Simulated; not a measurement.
Species: BNH, charge 1, singlet. A triplet may lie lower; no result for it is given here. BNH+ (parent SMILES [B]=N, singlet).
B3LYP-D3(BJ)/def2-TZVP minimum from the program:
```xyz
3

B      0.0000     0.0000    -0.8158
N      0.0000     0.0000     0.3836
H      0.0000     0.0000     1.3940
```
Charge +1, spin multiplicity 1.

Total energies in aug-cc-pVQZ, 8 correlated electrons, 2 frozen orbitals. UHF or UKS for unpaired electrons; spin-orbit terms are left out. Cores are frozen in correlated methods. No relativity. The restricted determinant of HBN+ (parent SMILES [B]=N, singlet) is unstable towards broken spin symmetry in at least one set run. The spin of HBN+ (parent SMILES [B]=N, singlet) was assumed, and the state is the lowest solution found for it.

```json
[
 {"method": "HF", "program": "unnamed code", "energy (Eh)": "-79.25200", "minus CCSDT(Q) (mEh)": "310.41"},
 {"method": "MP2", "program": "unnamed code", "energy (Eh)": "-79.54538", "minus CCSDT(Q) (mEh)": "17.03"},
 {"method": "CCSD", "program": "unnamed code", "energy (Eh)": "-79.54591", "minus CCSDT(Q) (mEh)": "16.50"},
 {"method": "CCSD(T)", "program": "unnamed code", "energy (Eh)": "-79.56112", "minus CCSDT(Q) (mEh)": "1.29"},
 {"method": "CCSDT(Q)", "program": "unnamed code", "energy (Eh)": "-79.56241", "minus CCSDT(Q) (mEh)": "0.00"}
]
```
